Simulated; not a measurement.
A set of cells, compared by their band gap.

Cell A: BaH2 (P6₃/mmc), 48 atoms in the cell, the relaxed perfect crystal repeated, atoms not moved again; this is a cell whose start was taken from, or built on, an entry of a structure database, and that this text hasn't matched to a measured one, k-point mesh 3×3×2 on the run's own vectors.

Cell B: a supercell of 48 sites of BaH2 (P6₃/mmc) with one empty H site amid 5 Ba; the host is a cell whose start was taken from, or built on, an entry of a structure database, and that this text hasn't matched to a measured one; an odd number of electrons; spin state with r2SCAN: net moment 1.0 μB a cell, k-point mesh 3×3×2.
```yaml
crystal:
  lattice:
    - [8.87783, 0.00000, 0.00000]
    - [-4.43892, 7.68843, 0.00000]
    - [0.00000, 0.00000, 11.99119]
  atoms:
    - { symbol: Ba, position: [0.33235, 0.16765, 0.37500] }
    - { symbol: Ba, position: [0.16667, 0.33333, 0.11986] }
    - { symbol: H, position: [0.33348, 0.16652, 0.12419] }
    - { symbol: H, position: [0.00214, 0.00427, 0.25086] }
    - { symbol: H, position: [0.99924, 0.99847, 0.99970] }
    - { symbol: Ba, position: [0.33379, 0.16621, 0.87500] }
    - { symbol: Ba, position: [0.16667, 0.33333, 0.63014] }
    - { symbol: H, position: [0.16667, 0.33333, 0.87500] }
    - { symbol: H, position: [0.33348, 0.16652, 0.62581] }
    - { symbol: H, position: [0.99924, 0.99847, 0.75030] }
    - { symbol: H, position: [0.00214, 0.00427, 0.49914] }
    - { symbol: Ba, position: [0.33235, 0.66471, 0.37500] }
    - { symbol: Ba, position: [0.16710, 0.83355, 0.12530] }
    - { symbol: H, position: [0.16668, 0.83334, 0.37500] }
    - { symbol: H, position: [0.33348, 0.66697, 0.12419] }
    - { symbol: H, position: [0.00214, 0.49786, 0.25086] }
    - { symbol: H, position: [0.99924, 0.50076, 0.99970] }
    - { symbol: Ba, position: [0.33379, 0.66758, 0.87500] }
    - { symbol: Ba, position: [0.16710, 0.83355, 0.62470] }
    - { symbol: H, position: [0.16682, 0.83341, 0.87500] }
    - { symbol: H, position: [0.33348, 0.66697, 0.62581] }
    - { symbol: H, position: [0.99924, 0.50076, 0.75030] }
    - { symbol: H, position: [0.00214, 0.49786, 0.49914] }
    - { symbol: Ba, position: [0.83529, 0.16765, 0.37500] }
    - { symbol: Ba, position: [0.66645, 0.33290, 0.12530] }
    - { symbol: H, position: [0.66666, 0.33332, 0.37500] }
    - { symbol: H, position: [0.83303, 0.16652, 0.12419] }
    - { symbol: H, position: [0.50000, 0.00000, 0.24973] }
    - { symbol: H, position: [0.50000, 0.00000, 0.00000] }
    - { symbol: Ba, position: [0.83242, 0.16621, 0.87500] }
    - { symbol: Ba, position: [0.66645, 0.33290, 0.62470] }
    - { symbol: H, position: [0.66659, 0.33318, 0.87500] }
    - { symbol: H, position: [0.83303, 0.16652, 0.62581] }
    - { symbol: H, position: [0.50000, 0.00000, 0.75000] }
    - { symbol: H, position: [0.50000, 0.00000, 0.50027] }
    - { symbol: Ba, position: [0.83333, 0.66667, 0.37500] }
    - { symbol: Ba, position: [0.66645, 0.83355, 0.12530] }
    - { symbol: H, position: [0.66666, 0.83334, 0.37500] }
    - { symbol: H, position: [0.83333, 0.66667, 0.12666] }
    - { symbol: H, position: [0.49573, 0.49786, 0.25086] }
    - { symbol: H, position: [0.50153, 0.50076, 0.99970] }
    - { symbol: Ba, position: [0.83333, 0.66667, 0.87500] }
    - { symbol: Ba, position: [0.66645, 0.83355, 0.62470] }
    - { symbol: H, position: [0.66659, 0.83341, 0.87500] }
    - { symbol: H, position: [0.83333, 0.66667, 0.62334] }
    - { symbol: H, position: [0.50153, 0.50076, 0.75030] }
    - { symbol: H, position: [0.49573, 0.49786, 0.49914] }
```

Computed with an electronic-structure code (plane waves, PAW), the program's default PAW set, cutoff 500 eV. The structures are at rest with r2SCAN, within the held lattices. Neutral cells; Fermi-Dirac smearing of at most 0.05 eV in the solids, energies taken to zero width. Larger cells are relaxed on a coarser mesh till forces fall under 0.03 eV/Å, which some starts already meet. The structures are the rest points that the relaxations reached, not proven lowest. The runs are scalar-relativistic, without spin-orbit coupling. Spin states are those reached from the starting moments, not proven ground states. No correction for cell size. A dispersion term ran beside these levels; it doesn't touch the electrons. Gaps are highest filled to lowest empty Kohn-Sham level on the run's k-point mesh, states of defects and surfaces included; edges off the mesh make the true gap smaller, and under 0.08 eV counts as none; a gap is called direct where the least direct separation is within 0.02 eV of it.

Q: Give the band gap (eV) at the level r2SCAN, cell by cell.

A: 
| system | r2SCAN |
|---|---|
| A | 2.29 |
| B | 0.45 |

With r2SCAN the value of A exceeds that of B by 1.84 eV.

The program is a first-principles code.
